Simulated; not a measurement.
A self-consistent single point of NaH (Fm-3m, 2 atoms in the cell) with the unnamed code

Computed with PBE0, default PAW files made with PBE (plane waves; the unnamed code).

Input as run:

Input for the unnamed code:
```yaml
# NaH
crystal:
  lattice:
    - [0.00000000, 2.38642000, 2.38642000]
    - [2.38642000, 0.00000000, 2.38642000]
    - [2.38642000, 2.38642000, 0.00000000]
  atoms:
    - { symbol: Na, position_ang: [0.00000000, 0.00000000, 0.00000000] }
    - { symbol: H, position_ang: [2.38642000, 2.38642000, 2.38642000] }
basis:
  ecutwfc: 420.0
kpoints:
  mp_grid: { grid: [8, 8, 8] }
hamiltonian:
  xc: pbe0
  pseudopotentials: { kind: paw }
scf:
  occupations: { method: fixed }
output:
  forces: true
  eigenvalues: true
  stress: true
```

The program printed (abridged):

```
WARN output.stress: scf.convergence.dr2_threshold = 1e-7 eV (the SCF's general default) is looser than the 2e-10 eV advised for a printed stress (1e-10 eV for …
WARN output.stress: scf.exx.energy_threshold = 1e-6 eV is looser than the 2e-8 eV advised for a stress under a hybrid functional (1e-8 eV for each atom of the …
WARN dft: RAYON_NUM_THREADS=1 ignored (pool sized by the plan → 1); use --threads N
Pseudopotentials: kind: paw
Pseudopotential: Na, paw, valence charge 9
Pseudopotential: H, paw, valence charge 1
davidson cushion auto → on  (no smearing: the cushion is to keep the highest requested band from converging to the state above it …
Crystal: 2 atoms, lattice volume = 27.181 Å³
Basis set: ecut = 420 eV, 531 PW (Γ), exchange–correlation on 48×48×48 points (8 copies of the dense FFT grid, shifted against one another)
Bands: 9, of which v1, the nominal top of the filled ones, is band 5 counted from 1 (4 counted from 0)
Symmetry: 48 space group operations
Space group: Fm-3m (ITA 225), of the structure as read, at distance tolerance 3.0e-5 Å
k-points: 29 of 512
PAW frozen core: Na, regenerated for the run's functional, and the local potential with it
Initial density: superposition of atomic densities (neutral atoms: chi_scale 0, normalization atom), corrected by the library's trained network
Initial wavefunctions: pseudopotential atomic-orbital guess
Eigensolver: davidson
Functional: x = pbe(κ = 0.804, μ = 0.2195149727645171), c = pbe(β = 0.06672455060314922), warm-up for x = 0.75 pbe(κ = 0.804, μ = 0.2195149727645171) + 0.25 exact, c = pbe(β = 0.06672455060314922)
   [... inner SCF lines left out ...]
SCF 1 stopped early in 2 iterations: F = -1502.677408 eV  dr2 = 1.22e-5
Functional: x = 0.75 pbe(κ = 0.804, μ = 0.2195149727645171) + 0.25 exact, c = pbe(β = 0.06672455060314922)
Exchange kernel: α = 0.2500, full range, Wigner–Seitz truncation, v(0) = 20057.3029 eV·Å³, q-mesh 8×8×8, nearest image of the exchange supercell L = 27.00 Å, …
SCF 2 stopped early in 6 iterations: F = -1503.057315 eV  dr2 = 5.93e-7
hybrid outer 1: dexx = +1.867e-3 eV, tail = 5.92e-6 eV
Exchange kernel: α = 0.2500, full range, Wigner–Seitz truncation, v(0) = 20057.3029 eV·Å³, q-mesh 8×8×8, nearest image of the exchange supercell L = 27.00 Å, …
SCF 3 converged in 3 iterations: F = -1503.057265 eV  dr2 = 8.88e-9
hybrid outer 2: dexx = +1.074e-7 eV, tail = 2.58e-8 eV, Δε = 2.79e-3 eV (about 2.61e-4 eV left of the loop's levels)
hybrid SCF converged: 2 outer / 9 inner (+2 warm-up), last move |dexx| = 1.07e-7 eV, tail = 2.58e-8 eV
Stability not checked (fock_operator)
Free energy (F): -1503.057265 eV
Frozen-core exchange: fock
Harris-Foulkes:  -1503.057265 eV  (|F-HF|=8.85e-9)
Internal energy: -1503.057265 eV  (E = F + TS)
E sigma→0 (E₀):  -1503.057265 eV
Fermi energy:    -0.117461 eV
--- Per-component energies (eV) ---
  E_band       = -257.972576
  E_kinetic    = 134.760956
  E_local      = -1318.671254  (includes V_loc(G=0)·N_el)
  E_nonlocal   = 116.732314
  E_hartree    = 473.078400
  E_xc         = -37.156922
  E_vxc        = -47.820079  (∫ρ·V_xc dr)
  E_exx        = -48.837065  (= α·E_x^exact, valence–valence)
  E_paw        = -226.207112  (= ΣΔE_a)
  E_vpaw       = 8.540972  (= ΣTr[D̂ρ^β])
  E_aug_tail   = -0.000888  (compensation charges beyond the density's cutoff)
  E_ewald      = -596.722671
  E_core_change = -0.033023  (= ΣΔE_core)
  E_smearing   = -0.000000  (= −TS)
  E_closure    = 0.000000  (closes the sum)
  Σ components = -1503.057265   (vs F -1503.057265, Δ=0.00e0)
--- Forces (eV/Å), atoms counted from 1 ---
  atom   1  Na     0.00000000    -0.00000000    -0.00000000
  atom   2  H      0.00000000     0.00000000    -0.00000000
  max |Σ_I F_I| component: 5.09e-30 eV/Å
--- Stress (GPa, compression-positive) ---
        0.531950      -0.000000       0.000000
       -0.000000       0.531950       0.000000
        0.000000      -0.000000       0.531950
  P = ⅓ Tr σ = 0.5320 GPa (5.320 kbar)
  The stress holds the Pulay correction. Without it, at fixed plane waves, as pw.x and ABINIT print it: P = 0.4746 GPa
--- Band table (eV; the first three rows and the last of 29) ---
  k-point 0: bands = ["-54.2763", "-24.4069", "-24.4069", "-24.4069", "-4.2365", "12.9864", "17.8714", "17.8714", "17.8714"]
  k-point 1: bands = ["-54.2752", "-24.4222", "-24.4086", "-24.4086", "-3.9277", "11.9445", "15.2266", "17.1323", "17.1323"]
  k-point 2: bands = ["-54.2724", "-24.4588", "-24.4127", "-24.4127", "-3.0508", "9.2937", "13.8008", "16.3242", "16.3242"]
  k-point 28: bands = ["-54.2660", "-24.4677", "-24.4677", "-24.4435", "-0.1175", "7.8512", "7.8512", "10.5503", "19.0965"]
```

The run converged, with 11 iterations in all over 3 SCF loops.

The starting cell comes from a database of computed structures (which also holds hypothetical and non-ambient phases and stackings), without a prior relaxation at this level. The unnamed code's pressure includes its estimate of the finite-basis (Pulay) stress.
